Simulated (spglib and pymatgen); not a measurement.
## CeAl4 structure problem

A powder of CeAl4 is tetragonal.

Simulated powder pattern, Cu Kα, λ = 1.54184 Å (kinematic, ideal powder, no thermal factors, no anomalous dispersion; the 18 strongest lines at most, above 1 %, up to 2θ = 90°):

| 2θ (°) | I/Imax (%) |
|---|---|
| 15.78 | 31 |
| 22.26 | 63 |
| 29.56 | 33 |
| 31.77 | 80 |
| 31.86 | 14 |
| 33.68 | 100 |
| 42.30 | 40 |
| 45.42 | 9.0 |
| 45.62 | 37 |
| 48.31 | 17 |
| 53.86 | 35 |
| 53.92 | 13 |
| 57.94 | 14 |
| 61.37 | 13 |
| 63.96 | 27 |
| 71.86 | 22 |
| 82.13 | 10 |
| 86.05 | 9.5 |

Question: Index the lines and give the lattice centring and cell parameters.

Answer: Centring I, a = b = 4.273 Å, c = 11.234 Å, α = β = γ = 90.00°. Lines: 15.78° (002), 22.26° (101), 29.56° (110), 31.77° (103), 31.86° (004), 33.68° (112), 42.30° (200), 45.42° (202), 45.62° (105), 48.31° (211), 53.86° (213), 53.92° (204), 57.94° (116), 61.37° (220), 63.96° (215), 71.86° (312), 82.13° (208), 86.05° (323). The structure behind the pattern has space group I4/mmm (No. 139); the lines alone need not fix it.

The structure is the DFT-relaxed one (GGA, GGA+U or r2SCAN) of Materials Project entry mp-2289. Worked out with spglib and pymatgen to 0.01 Å.
